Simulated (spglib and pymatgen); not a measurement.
Simulated powder pattern, Fe Kα, λ = 1.93735 Å (kinematic, ideal powder, no thermal factors, no anomalous dispersion; the 14 strongest lines at most, above 1 %, up to 2θ = 90°):

```
2θ (°)  I/Imax (%)
------  ----------
22.08          100
25.55           26
36.45           59
43.03           46
52.50           30
57.63           16
59.28           12
65.60           22
70.14           20
77.44           18
81.72           20
83.13          6.1
88.75           12
```

Q: Pick the candidate that matches the pattern.
A) KMnF3, Pm-3m (No. 221), a = b = c = 4.1827 Å, α = β = γ = 90.00°
B) HfVF6, Fm-3m (No. 225), a = b = c = 8.1024 Å, α = β = γ = 90.00°
C) Cs2HfF6, P-3m1 (No. 164), a = b = 6.3607 Å, c = 4.9703 Å, α = β = 90.00°, γ = 120.00°
D) K2HfF6, Fm-3m (No. 225), a = b = c = 8.7599 Å, α = β = γ = 90.00°

A: D, K2HfF6, Fm-3m (No. 225), a = b = c = 8.7599 Å, α = β = γ = 90.00°

Other candidates: KMnF3, DFT-relaxed, Materials Project mp-555123; Cs2HfF6, DFT-relaxed, Materials Project mp-13948; HfVF6, DFT-relaxed, Materials Project mp-557938.

Coordinates from mp-8414 of the Materials Project (computed, not measured). (spglib and pymatgen; tolerance 0.01 Å.)
